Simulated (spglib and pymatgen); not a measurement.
An unreduced description of a crystal follows.

```yaml
crystal:
  lattice:
    - [-2.48319, 4.34611, 5.07374]
    - [1.02838, 2.02893, -7.90924]
    - [-5.94184, -2.76691, 2.79935]
  atoms:
    - { symbol: Ge, position: [0.58025, 0.40669, 0.16855] }
    - { symbol: Ge, position: [0.26604, 0.72090, 0.48276] }
    - { symbol: Ge, position: [0.95183, 0.40669, 0.79697] }
    - { symbol: Ge, position: [0.26604, 0.09248, 0.48276] }
    - { symbol: Ge, position: [0.95183, 0.09248, 0.16855] }
    - { symbol: Ge, position: [0.58025, 0.72090, 0.79697] }
    - { symbol: Lu, position: [0.76604, 0.90669, 0.48276] }
    - { symbol: Lu, position: [0.26604, 0.40669, 0.98276] }
    - { symbol: Lu, position: [0.26604, 0.90669, 0.98276] }
    - { symbol: Lu, position: [0.76604, 0.40669, 0.48276] }
    - { symbol: Ru, position: [0.26604, 0.40669, 0.48276] }
    - { symbol: Ru, position: [0.51604, 0.90669, 0.23276] }
    - { symbol: Ru, position: [0.51604, 0.15669, 0.73276] }
    - { symbol: Ru, position: [0.01604, 0.65669, 0.23276] }
    - { symbol: Ru, position: [0.76604, 0.65669, 0.98276] }
    - { symbol: Ru, position: [0.76604, 0.15669, 0.98276] }
    - { symbol: Ru, position: [0.01604, 0.90669, 0.73276] }
```

**Question.** Find the space group, the conventional cell and the occupied Wyckoff positions.

**Answer.** Cubic, point group m-3m, Pearson symbol cI34; the primitive cell holds 17 atoms. Sites, in one of the equivalent choices of origin:

Space group Im-3m (No. 229); a = 8.2298 Å, b = 8.2298 Å, c = 8.2298 Å, α = 90.00°, β = 90.00°, γ = 90.00°

```
atom  site  symmetry       x       y       z
----  ----  --------  ------  ------  ------
Lu      8c      .-3m  0.2500  0.2500  0.2500
Ge     12e      4m.m  0.0000  0.0000  0.3142
Ru      2a      m-3m  0.0000  0.0000  0.0000
Ru     12d     -4m.2  0.0000  0.2500  0.5000
```

Coordinates from mp-505680 of the Materials Project (computed, not measured). By spglib and pymatgen, symprec 0.01 Å.
